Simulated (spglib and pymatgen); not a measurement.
Simulated powder pattern, Co Kα, λ = 1.79026 Å (kinematic, ideal powder, no thermal factors, no anomalous dispersion; the 14 strongest lines at most, above 1 %, up to 2θ = 90°):

```tsv
2θ (°)	I/Imax (%)
20.71	95
29.45	100
36.27	43
42.13	22
47.39	70
52.24	59
61.11	13
64.23	1.6
65.26	24
69.27	25
73.18	17
77.01	7.1
80.78	17
84.52	29
```

Problem. Pick the candidate that matches the pattern.
(A) HfBe13, Fm-3c (No. 226), a = b = c = 9.9611 Å, α = β = γ = 90.00°
(B) HfO2, Fm-3m (No. 225), a = b = c = 5.0322 Å, α = β = γ = 90.00°
(C) HfO2, P4₂/nmc, origin choice 1 (No. 137), a = b = 3.5580 Å, c = 5.1719 Å, α = β = γ = 90.00°
(D) Hf5Sn4, P6₃/mcm (No. 193), a = b = 8.7254 Å, c = 5.8692 Å, α = β = 90.00°, γ = 120.00°

Solution. A, HfBe13, Fm-3c (No. 226), a = b = c = 9.9611 Å, α = β = γ = 90.00°

Other candidates: HfO2, DFT-relaxed, Materials Project mp-550893; HfO2, DFT-relaxed, Materials Project mp-1018721; Hf5Sn4, DFT-relaxed, Materials Project mp-510691.

The structure is the DFT-relaxed one (GGA, GGA+U or r2SCAN) of Materials Project entry mp-1878. Worked out with spglib and pymatgen to 0.01 Å.
